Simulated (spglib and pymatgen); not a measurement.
Total pair distribution g(r) of the ideal crystal, all pairs weighted alike, broadened by a Gaussian of σ = 0.08 Å:

```
r (Å) | g(r)
      4.3 |  0.00
      4.4 |  0.04
      4.5 | ### 1.21
      4.6 | ###################### 7.83
      4.7 | ############################## 10.63
      4.8 | ######### 3.03
      4.9 | # 0.18
      5.0 |  0.00
      5.1 |  0.01
      5.2 | # 0.35
      5.3 | ######### 3.28
      5.4 | ################## 6.40
      5.5 | ####### 2.62
      5.6 | # 0.22
      5.7 |  0.00
      5.8 |  0.00
      5.9 |  0.00
      6.0 |  0.00
```

Question: To which candidate does the pair distribution belong?
A. K, Cmce (No. 64), a = 12.5695 Å, b = 9.9738 Å, c = 9.7671 Å, α = β = γ = 90.00°
B. K, Im-3m (No. 229), a = b = c = 5.3951 Å, α = β = γ = 90.00°
C. K, Fm-3m (No. 225), a = b = c = 6.7838 Å, α = β = γ = 90.00°

Answer: B, K, Im-3m (No. 229), a = b = c = 5.3951 Å, α = β = γ = 90.00°

Other candidates: K, DFT-relaxed, Materials Project mp-10157; K, DFT-relaxed, Materials Project mp-1184804.

The structure is the DFT-relaxed one (GGA, GGA+U or r2SCAN) of Materials Project entry mp-58. Analysis: spglib and pymatgen, 0.01 Å.
